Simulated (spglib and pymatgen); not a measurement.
```cif
data_Pd8Sn24
_chemical_formula_sum 'Sn24 Pd8'
_space_group_name_H-M_alt 'Cmce'
_space_group_IT_number 64
_space_group_name_Hall '-C 2ac 2'
_cell_length_a 17.33043
_cell_length_b 6.51584
_cell_length_c 6.52225
_cell_angle_alpha 90.000
_cell_angle_beta 90.000
_cell_angle_gamma 90.000
loop_
_space_group_symop_operation_xyz
  'x, y, z'
  '-x, -y, -z'
  '-x+1/2, -y, z+1/2'
  'x+1/2, y, -z+1/2'
  'x, -y, -z'
  '-x, y, z'
  '-x+1/2, y, -z+1/2'
  'x+1/2, -y, z+1/2'
  'x+1/2, y+1/2, z'
  '-x+1/2, -y+1/2, -z'
  '-x, -y+1/2, z+1/2'
  'x, y+1/2, -z+1/2'
  'x+1/2, -y+1/2, -z'
  '-x+1/2, y+1/2, z'
  '-x, y+1/2, -z+1/2'
  'x, -y+1/2, z+1/2'
loop_
_atom_site_label
_atom_site_type_symbol
_atom_site_symmetry_multiplicity
_atom_site_Wyckoff_symbol
_atom_site_fract_x
_atom_site_fract_y
_atom_site_fract_z
_atom_site_occupancy
Sn1 Sn 8 f 0.00000 0.16066 0.33806 1
Sn2 Sn 16 g 0.16802 0.33085 0.17056 1
Pd1 Pd 8 d 0.08553 0.00000 0.00000 1
```

List the strongest reflections for Cu Kα radiation (λ = 1.54184 Å).

Simulated powder pattern, Cu Kα, λ = 1.54184 Å (kinematic, ideal powder, no thermal factors, no anomalous dispersion; the 30 strongest lines at most, above 1 %, up to 2θ = 90°):

```csv
2θ (°),d (Å),I/Imax (%),hkl
10.21,8.665,15,(200)
19.93,4.455,6.8,(111)
30.68,2.915,7.3,(021)
30.96,2.888,29,(600)
32.31,2.770,45,(511)
32.41,2.762,56,(221)
34.45,2.603,100,(312)
37.18,2.418,35,(421)
39.08,2.305,20,(022)
41.40,2.181,18,(711)
41.78,2.162,35,(602)
41.79,2.161,34,(620)
44.23,2.048,32,(113)
44.26,2.046,32,(131)
52.64,1.739,15,(821)
57.34,1.607,22,(912)
59.45,1.555,8.8,(241)
60.49,1.531,5.5,(133)
60.70,1.526,20,(314)
62.33,1.490,6.9,(10 2 1)
62.56,1.485,6.8,(441)
64.53,1.444,12,(12 0 0)
65.77,1.420,8.0,(604)
65.82,1.419,8.6,(640)
66.57,1.405,23,(533)
72.38,1.306,15,(733)
76.02,1.252,7.2,(11 1 3)
76.04,1.252,7.1,(11 3 1)
78.21,1.222,9.2,(914)
81.22,1.184,8.1,(352)
```

Structure: Materials Project mp-1371, relaxed with DFT. (spglib and pymatgen; tolerance 0.01 Å.)
